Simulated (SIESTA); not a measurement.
Band structure of MgO (P1, 2 atoms in the cell).

```
CELL_PARAMETERS angstrom
      0.00000     2.09700     2.09700
      2.09700     0.00000     2.09700
      2.09700     2.09700     0.00000
ATOMIC_POSITIONS crystal
  Mg 0.00189 0.99238 0.00679
  O  0.49811 0.50762 0.49321
```

Computed with GGA PBE, numerical atomic orbitals DZP, PseudoDojo PBE standard norm-conserving potentials (rewritten from UPF to PSML) (SIESTA).

Settings: XC.functional = GGA; XC.authors = PBE; potentials = PseudoDojo PBE standard; PAO.BasisSize = DZP; PAO.EnergyShift = 0.01 Ry; MeshCutoff = 400 Ry; kgrid.MonkhorstPack = 11 11 11; OccupationFunction = FD; ElectronicTemperature = 10 K; MaxSCFIterations = 150; SCF.Mixer.Method = Broyden; SCF.Mixer.Weight = 0.2; SCF.Mixer.History = 6; SCF.DM.Tolerance = 1.0E-05.

The starting cell comes from a database of computed structures (which also holds hypothetical and non-ambient phases and stackings), without a prior relaxation at this level. Its atoms were displaced at random from the sites of space group no. 225. Values carry the incompleteness of an atom-centred basis.

Problem. Predict the gap along the standard path and the places of the band edges.

Solution. The gap along the path is 4.75 eV, direct at Γ to within 0.01 eV.

Levels in eV from the top of the valence band on the path, bands 5 to 9:
| point | 5 | 6 | 7 | 8 | 9 |
|---|---|---|---|---|---|
| Γ | -17.33 | 0.00 | 0.00 | 0.00 | 4.75 |
| X | -15.65 | -4.15 | -1.35 | -1.34 | 10.13 |
| W | -15.59 | -2.98 | -2.98 | -1.83 | 12.30 |
| K | -15.63 | -3.54 | -2.76 | -1.13 | 11.10 |
| L | -15.91 | -4.74 | -0.63 | -0.62 | 8.17 |
| U | -15.63 | -3.54 | -2.76 | -1.13 | 11.10 |

Higher empty bands are left out: an atom-centred basis made for the valence describes them poorly.
